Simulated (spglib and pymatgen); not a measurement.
Space group P-6m2 (No. 187); a = b = 4.0767 Å, c = 4.0959 Å, α = β = 90.00°, γ = 120.00°

```tsv
atom	site	symmetry	x	y	z
Yb	1a	-6m2	0.0000	0.0000	0.0000
P	1f	-6m2	0.6667	0.3333	0.5000
Pt	1d	-6m2	0.3333	0.6667	0.5000
```

Do the factor-group analysis of the Γ-point phonons.

Point group -6m2, 3 atoms in the primitive cell, 9 modes. Γ = 3E' + 3A2''. Acoustic: E' + A2''. IR active: 2E' + 2A2''. Raman active: 2E'. Silent: none. (Labels as in phonopy's character tables, standard setting.)

Coordinates from mp-9828 of the Materials Project (computed, not measured). Worked out with spglib and pymatgen to 0.01 Å.
